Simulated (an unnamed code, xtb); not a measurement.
Diatomic CuSb, closed-shell singlet (lowest of 2S+1 = 1, 3, 5 at CCSD(T)/def2-TZVPP on PBE0 minima; our sources give no spin for the ground state, which may be another). No spin–orbit coupling. Cu is treated without relativity.

Seven points along R, fitted to fifth degree in 1/R; most abundant isotopes. Runs in def2 and cc sets follow the lowest solution found near the PBE0 minimum. The singlet is held restricted. HF and MP2 rows in def2 and cc sets belong to the determinant that coupled cluster picked by its CCSD energy.

Correlated levels freeze the inner cores; with def2 sets outer-core shells near the valence are correlated too. CBS(a, b) extrapolates the correlation energy as X⁻³ and adds the Hartree–Fock energy of set b.

Run with the unnamed code (Gaussian basis) for Hartree–Fock, density functionals and correlated methods; xtb for the GFN methods.  In def2 rows elements past Kr take small-core potentials, without spin–orbit coupling.

Q: What bond length and harmonic frequency does GFN2-xTB give?

A: r_e = 2.467 Å, ω_e = 185 cm⁻¹.

Q: What bond length and harmonic frequency does SCS-MP2/def2-TZVPP give?

A: r_e = 2.404 Å, ω_e = 236 cm⁻¹.

Q: What bond length and harmonic frequency does CCSD(T)/CBS(def2-TZVPP, def2-QZVPP) give?

A: r_e = 2.385 Å, ω_e = 237 cm⁻¹.

Doubts at one or more of the structures used: a restricted determinant that unrestricted orbitals would lower (SCS-MP2/def2-TZVPP, CCSD(T)/CBS(def2-TZVPP, def2-QZVPP)).

The unnamed code is a quantum-chemistry and plane-wave program.
